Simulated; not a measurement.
Starting geometry of a relaxation: [acetic acid]+ (intended: bonds 1 C–C, 3 C–H, 2 C–O, 1 H–O), torsions set: C1-C2-O3-H8 = 0 deg, H5-C1-C2-O3 = 0 deg.

```xyz
8

C     -0.6053    -0.4224     0.2631
C      0.8067     0.0429     0.0546
O      0.8615     1.1032    -0.7655
O      1.7896    -0.4442     0.5411
H     -1.2875     0.2052    -0.3002
H     -0.6923    -1.4571    -0.0594
H     -0.8431    -0.3800     1.3232
H     -0.0296     1.3525    -1.0568
```
Charge +1, spin multiplicity 2.

### Question
Describe the outcome of relaxing it with PBE0-D3(BJ)/def2-TZVP, unrestricted.

### Answer
After 23 energy evaluations the energy has fallen by 10.7 kcal/mol and the intended bonds are there. The end point (Cs): minimum. The set torsions now read 0, -60°.

Final geometry:
```xyz
8

C     -0.6301    -0.4418     0.3285
C      0.6821     0.2122     0.0694
O      0.9844     0.9474    -0.9241
O      1.5451    -0.0123     0.9460
H     -1.3832     0.3520     0.3983
H     -0.8356    -1.1095    -0.5164
H     -0.6177    -1.0171     1.2552
H      0.2549     1.0693    -1.5568
```

Another start of this set ends 1.80 kcal/mol lower at this level (same bonds; that end against this one: another conformation, H–O–C–O torsions 0° against 180°; Cs). At the end point <S²> = 0.76. Bonds are judged by distance (1.2 times the sum of covalent radii, 1.32 for bridging hydrogen, 1.5 where pieces are held stiffly; atoms across a flat four-ring of two O, N, S or halogen bridges, and doubly bridged s-block atoms, are not joined).
